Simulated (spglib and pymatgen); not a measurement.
# Zr6CoSn2 structure problem

This cell was written in a non-standard basis with a shifted origin.

```cif
data_CoSn2Zr6
_chemical_formula_sum 'Co1 Sn2 Zr6'
_space_group_name_H-M_alt 'P 1'
_space_group_IT_number 1
_cell_length_a 8.71186
_cell_length_b 7.97976
_cell_length_c 7.97976
_cell_angle_alpha 120.000
_cell_angle_beta 62.743
_cell_angle_gamma 62.743
loop_
_space_group_symop_operation_xyz
  'x, y, z'
loop_
_atom_site_label
_atom_site_type_symbol
_atom_site_fract_x
_atom_site_fract_y
_atom_site_fract_z
_atom_site_occupancy
Co1 Co 0.62987 0.20779 0.02233 1
Sn1 Sn 0.12987 0.04112 0.18900 1
Sn2 Sn 0.12987 0.37445 0.85567 1
Zr1 Zr 0.62987 0.20779 0.62533 1
Zr2 Zr 0.12987 0.70779 0.76197 1
Zr3 Zr 0.12987 0.46815 0.28269 1
Zr4 Zr 0.62987 0.60479 0.41933 1
Zr5 Zr 0.12987 0.94743 0.52233 1
Zr6 Zr 0.62987 0.81079 0.02233 1
```

Q: Determine the space group and list the independent atoms.

A: Hexagonal, point group -6m2, Pearson symbol hP9; the primitive cell holds 9 atoms. Sites, in one of the equivalent choices of origin:

Space group P-62m (No. 189); a = b = 7.980 Å, c = 3.496 Å, α = β = 90.00°, γ = 120.00°

```
atom  site  symmetry       x       y       z
----  ----  --------  ------  ------  ------
Zr      3g       m2m  0.7604  0.7604  0.5000
Zr      3f       m2m  0.0000  0.6030  0.0000
Co      1a      -62m  0.0000  0.0000  0.0000
Sn      2d      -6..  0.3333  0.6667  0.5000
```

Structure: Materials Project mp-1206072, relaxed with DFT. By spglib and pymatgen, symprec 0.01 Å.
